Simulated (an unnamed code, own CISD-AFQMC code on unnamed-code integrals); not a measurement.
H2BNO, SMILES `N=BO` (charge 0, multiplicity 1).

Cartesian coordinates (Å):
SMILES: N=BO
```xyz
5

N     -1.1818     0.0079     0.0068
B      0.0484     0.0983    -0.1163
O      1.3666     0.2294    -0.2941
H     -2.1638    -0.0526     0.1116
H      1.9307    -0.2830     0.2921
```
Charge 0, multiplicity 1.

Frozen-core correlation energies in cc-pVTZ at a geometry from B3LYP-D3(BJ)/def2-TZVP, on an HF energy of -155.26942 Ha (<S^2> = 0.00). Wave-function levels are from the unnamed code, the walk from an own CISD-AFQMC code on the unnamed code integrals (time step 0.005/Ha, trial state from CCSD amplitudes, largest double 0.04).

| level | correlation energy (mHa) |
|---|---|
| MP2 | -534.3 |
| CCSD | -541.6 |
| CCSD(T) | -564.0 |

Problem. What correlation energy does phaseless AFQMC give, and where does it lie among these levels?

Solution. -565.0 ± 0.4 mHa (one standard error). AFQMC minus each level: MP2 -30.7 mHa, CCSD -23.4 mHa, CCSD(T) -1.0 mHa.
